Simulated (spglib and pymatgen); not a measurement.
## Na6P4W: one structure

A powder of Na$_{6}$P$_{4}$W is hexagonal.

Simulated powder pattern, Cu Kα1, λ = 1.54056 Å (kinematic, ideal powder, no thermal factors, no anomalous dispersion; the 18 strongest lines at most, above 1 %, up to 2θ = 90°):

```json
[
 {"2θ (°)": "11.22", "I/Imax (%)": "62"},
 {"2θ (°)": "16.75", "I/Imax (%)": "100"},
 {"2θ (°)": "19.49", "I/Imax (%)": "33"},
 {"2θ (°)": "22.55", "I/Imax (%)": "16"},
 {"2θ (°)": "25.81", "I/Imax (%)": "15"},
 {"2θ (°)": "27.43", "I/Imax (%)": "15"},
 {"2θ (°)": "31.86", "I/Imax (%)": "26"},
 {"2θ (°)": "32.55", "I/Imax (%)": "54"},
 {"2θ (°)": "33.88", "I/Imax (%)": "14"},
 {"2θ (°)": "39.57", "I/Imax (%)": "20"},
 {"2θ (°)": "39.58", "I/Imax (%)": "33"},
 {"2θ (°)": "42.72", "I/Imax (%)": "12"},
 {"2θ (°)": "43.26", "I/Imax (%)": "16"},
 {"2θ (°)": "44.47", "I/Imax (%)": "13"},
 {"2θ (°)": "48.99", "I/Imax (%)": "18"},
 {"2θ (°)": "52.15", "I/Imax (%)": "11"},
 {"2θ (°)": "57.21", "I/Imax (%)": "12"},
 {"2θ (°)": "64.73", "I/Imax (%)": "11"}
]
```

Q: Index the lines and give the lattice centring and cell parameters.

A: Centring P, a = 9.100 Å, b = 9.100 Å, c = 7.131 Å, α = 90.00°, β = 90.00°, γ = 120.00°. Lines: 11.22° (1 0 -1 0), 16.75° (1 0 -1 1), 19.49° (1 1 -2 0), 22.55° (2 0 -2 0), 25.81° (2 0 -2 1), 27.43° (1 0 -1 2), 31.86° (1 1 -2 2), 32.55° (2 1 -3 1), 33.88° (2 0 -2 2), 39.57° (1 0 -1 3), 39.58° (2 2 -4 0), 42.72° (3 0 -3 2), 43.26° (3 1 -4 1), 44.47° (2 0 -2 3), 48.99° (2 1 -3 3), 52.15° (3 2 -5 1), 57.21° (3 1 -4 3), 64.73° (3 2 -5 3). The structure behind the pattern has space group P6₃mc (No. 186); the lines alone need not fix it.

Coordinates from mp-9007 of the Materials Project (computed, not measured). (spglib and pymatgen; tolerance 0.01 Å.)
